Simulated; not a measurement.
DFT, PBE, plane waves, the program's default PAW files: K4HgAs2, atoms displaced (from the phase in space group 166, mp-29484) (K4As2Hg), 7 atoms. Basis and mesh were picked for this test and aren't claimed converged.

```
Property                                                  Value
------------------------------  -------------------------------
cell                            9.87, 9.87, 9.87 Å; 34, 34, 34°
distance to the nearest atom                     2.43 to 3.44 Å
task                                               single point
k mesh                                                    4×4×4
hamiltonian.xc                                              pbe
kind of files                                               paw
scf.occupations.method                              fermi_dirac
scf.occupations.width                                   0.05 eV
output.forces                                              true
binding of workers (--pin)                                  off
k-point pools (--kpoint-pools)                                1
memory maximum (--max-ram)                                 8GiB
accuracy                                       medium (default)
basis.precision                                  auto (default)
basis.xc_grid                                       2 (default)
scf.eigensolver.kind                             auto (default)
scf.mixing.algorithm                             auto (default)
scf.mixing.preconditioner                        auto (default)
scf.convergence.dr2_threshold             2.67165e-07 (default)
scf.lower_state_search                          light (default)
k-points after symmetry                                      36
bands at the start                                           50
electrons                                                    86
plane waves at Γ                                           5245
cutoff (eV)                                                 420
FFT grid                                               40×40×72
symmetry operations                                           1
```

One run each. The counts of a restarted run leave out the earlier run.

All on 4 threads. Base settings, kept where nothing else is said: earlier_run = none (default) (scf.initial_density.chi_scale, scf.initial_density.normalization, checkpoint.read, checkpoint.density_extrapolation, kpoints.initial_grid not set). The settings tried:
- the base settings
- kpoints.initial_grid = auto
- checkpoint.read = first.ck, earlier_run = first_atom_moved_ang=0 orbitals_saved=true scf.convergence.dr2_threshold=0.001
- scf.initial_density.chi_scale = 0, scf.initial_density.normalization = cell
- checkpoint.read = first.ck, earlier_run = first_atom_moved_ang=0 orbitals_saved=false kpoints.mp_grid.grid=2×2×2
- checkpoint.read = first.ck, earlier_run = first_atom_moved_ang=0.1 orbitals_saved=false, checkpoint.density_extrapolation = none
- checkpoint.read = first.ck, earlier_run = first_atom_moved_ang=0.03 orbitals_saved=true, checkpoint.density_extrapolation = none
- scf.initial_density.chi_scale = 0.1
- checkpoint.read = first.ck, earlier_run = first_atom_moved_ang=0.3 orbitals_saved=false
- checkpoint.read = first.ck, earlier_run = first_atom_moved_ang=0 orbitals_saved=false hamiltonian.xc=lda
- checkpoint.read = first.ck, earlier_run = first_atom_moved_ang=0.1 orbitals_saved=false
- checkpoint.read = first.ck, earlier_run = first_atom_moved_ang=0.03 orbitals_saved=false
- checkpoint.read = first.ck, earlier_run = first_atom_moved_ang=0 orbitals_saved=false scf.convergence.dr2_threshold=0.001
- checkpoint.read = first.ck, earlier_run = first_atom_moved_ang=0.1 orbitals_saved=false, checkpoint.density_extrapolation = follow_atoms

Q: Name the extremes by SCF iterations (all cycles of the run, searches included): fewest, most, and any that don't converge.

A: Fewest SCF iterations (all cycles of the run, searches included), with those close behind: checkpoint.read = first.ck, earlier_run = first_atom_moved_ang=0 orbitals_saved=false scf.convergence.dr2_threshold=0.001 (4); checkpoint.read = first.ck, earlier_run = first_atom_moved_ang=0 orbitals_saved=true scf.convergence.dr2_threshold=0.001 (4); checkpoint.read = first.ck, earlier_run = first_atom_moved_ang=0.03 orbitals_saved=false (5); the base settings (7); checkpoint.read = first.ck, earlier_run = first_atom_moved_ang=0.1 orbitals_saved=false (7); checkpoint.read = first.ck, earlier_run = first_atom_moved_ang=0.1 orbitals_saved=false, checkpoint.density_extrapolation = follow_atoms (7). Most among those that reach the base run's result: kpoints.initial_grid = auto (15); scf.initial_density.chi_scale = 0.1 (12). All converged.

| setting | SCF iterations (all cycles of the run, searches included) | applications of H to a band | end |
|---|---|---|---|
| checkpoint.read = first.ck, earlier_run = first_atom_moved_ang=0 orbitals_saved=false scf.convergence.dr2_threshold=0.001 | 4 | 22508 | converged |
| checkpoint.read = first.ck, earlier_run = first_atom_moved_ang=0 orbitals_saved=true scf.convergence.dr2_threshold=0.001 | 4 | 20134 | converged |
| checkpoint.read = first.ck, earlier_run = first_atom_moved_ang=0.03 orbitals_saved=false | 5 | 26510 | converged |
| the base settings | 7 | 28895 | converged |
| checkpoint.read = first.ck, earlier_run = first_atom_moved_ang=0.1 orbitals_saved=false | 7 | 34000 | converged |
| checkpoint.read = first.ck, earlier_run = first_atom_moved_ang=0.1 orbitals_saved=false, checkpoint.density_extrapolation = follow_atoms | 7 | 34000 | converged |
| checkpoint.read = first.ck, earlier_run = first_atom_moved_ang=0.3 orbitals_saved=false | 8 | 32979 | converged |
| checkpoint.read = first.ck, earlier_run = first_atom_moved_ang=0 orbitals_saved=false hamiltonian.xc=lda | 8 | 34223 | converged |
| checkpoint.read = first.ck, earlier_run = first_atom_moved_ang=0 orbitals_saved=false kpoints.mp_grid.grid=2×2×2 | 8 | 32622 | converged |
| checkpoint.read = first.ck, earlier_run = first_atom_moved_ang=0.03 orbitals_saved=true, checkpoint.density_extrapolation = none | 9 | 36172 | converged |
| scf.initial_density.chi_scale = 0, scf.initial_density.normalization = cell | 10 | 38436 | converged |
| checkpoint.read = first.ck, earlier_run = first_atom_moved_ang=0.1 orbitals_saved=false, checkpoint.density_extrapolation = none | 11 | 45050 | converged |
| scf.initial_density.chi_scale = 0.1 | 12 | 48345 | converged |
| kpoints.initial_grid = auto | 15 | 36832 | converged |

Keys are those of the program.
